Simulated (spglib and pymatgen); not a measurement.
## Tl$_{4}$HgBr$_{6}$ in P4/mnc

Space group P4/mnc (No. 128); a = 8.982 Å, b = 8.982 Å, c = 8.914 Å, α = 90.00°, β = 90.00°, γ = 90.00°

| atom | site | symmetry | x | y | z |
|---|---|---|---|---|---|
| Tl | 8g | ..2 | 0.1495 | 0.3505 | 0.2500 |
| Hg | 2a | 4/m.. | 0.0000 | 0.0000 | 0.0000 |
| Br | 8h | m.. | 0.3169 | 0.1386 | 0.0000 |
| Br | 4e | 4.. | 0.0000 | 0.0000 | 0.2879 |

The cell is strained by -3 % along [110]; perpendicular directions and fractional coordinates are kept.

Task: What space group results, and how do the sites split?

Result: Orthorhombic, point group mmm (order 8, from 16), Pearson symbol oS44. Geometry alone; nothing is said of energy. Sites in one of the equivalent settings:

Space group Cccm (No. 66); a = 12.321 Å, b = 12.703 Å, c = 8.914 Å, α = β = γ = 90.00°

```json
[
 {"atom": "Tl", "site": "8g", "symmetry": "2..", "x": "0.1495", "y": "0.0000", "z": "0.2500"},
 {"atom": "Tl", "site": "8h", "symmetry": ".2.", "x": "0.0000", "y": "0.3505", "z": "0.2500"},
 {"atom": "Hg", "site": "4e", "symmetry": "..2/m", "x": "0.2500", "y": "0.2500", "z": "0.0000"},
 {"atom": "Br", "site": "8l", "symmetry": "..m", "x": "0.0223", "y": "0.1608", "z": "0.0000"},
 {"atom": "Br", "site": "8l", "symmetry": "..m", "x": "0.3392", "y": "0.0223", "z": "0.0000"},
 {"atom": "Br", "site": "8k", "symmetry": "..2", "x": "0.2500", "y": "0.2500", "z": "0.2879"}
]
```

The structure is the DFT-relaxed one (GGA, GGA+U or r2SCAN) of Materials Project entry mp-27293. By spglib and pymatgen, symprec 0.01 Å.
